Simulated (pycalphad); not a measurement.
**Phase fractions of Al-5.549Mg-30.19Cu (wt.%)**

All values are pycalphad results on the COST 507 light-alloy database (1999) (1 atm), not direct measurements. These are 1990s assessments: newer ones move some temperatures and phases. Amounts are mole fractions of atoms. Kinetics are ignored, which matters at the lower temperatures.

| T (°C) | liquid | fcc | ALCU_THETA | SPHASE |
|---|---|---|---|---|
| 527 | 1.000 | - | - | - |
| 477 | - | 0.498 | 0.259 | 0.243 |
| 427 | - | 0.483 | 0.257 | 0.261 |
| 377 | - | 0.475 | 0.253 | 0.272 |
| 327 | - | 0.470 | 0.249 | 0.281 |
| 277 | - | 0.467 | 0.246 | 0.287 |
| 227 | - | 0.466 | 0.243 | 0.291 |
| 177 | - | 0.465 | 0.242 | 0.293 |
| 127 | - | 0.464 | 0.241 | 0.295 |
| 77 | - | 0.464 | 0.240 | 0.296 |

Database names, with the compositions (at.%) that they take in these runs: ALCU_THETA: Al 67 Cu 32; SPHASE: Al 50 Mg 25 Cu 25.
